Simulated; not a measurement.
Breaking a bond: GaC (cation, charge +1), lowest triplet found (which spin is the ground state isn't settled by this scan).

Levels: ROCCSD = unnamed code with CCSD on ROHF/aug-cc-pVDZ, cores with 3d frozen; UMP2 = MP2 on UHF/aug-cc-pVDZ, cores with 3d frozen run with an electronic-structure code; NEVPT2 = SC NEVPT2 on CASSCF(6,8)/aug-cc-pVDZ, cores with 3d frozen run with an electronic-structure code.

Total energies in hartree (comparable only within one method and basis):

```
R / Å       ROCCSD         UMP2       NEVPT2
-----  -----------  -----------  -----------
2.37   -1960.79206  -1960.75748  -1960.77997
2.51   -1960.79541  -1960.76098  -1960.78274
2.68   -1960.79731  -1960.76299  -1960.78396
2.91   -1960.79778  -1960.76351  -1960.78372
3.19   -1960.79686  -1960.76257  -1960.78235
3.49   -1960.79536  -1960.76102  -1960.78067
3.93   -1960.79331  -1960.75892  -1960.77860
4.34   -1960.79190  -1960.75749  -1960.77723
5.00   -1960.79053  -1960.75609  -1960.77588
5.75   -1960.78973  -1960.75528  -1960.77511
6.77   -1960.78922  -1960.75476  -1960.77463
```

The scan ran from 1.43 to 6.77 Å; beyond the distances shown full CI changes its symmetry label.
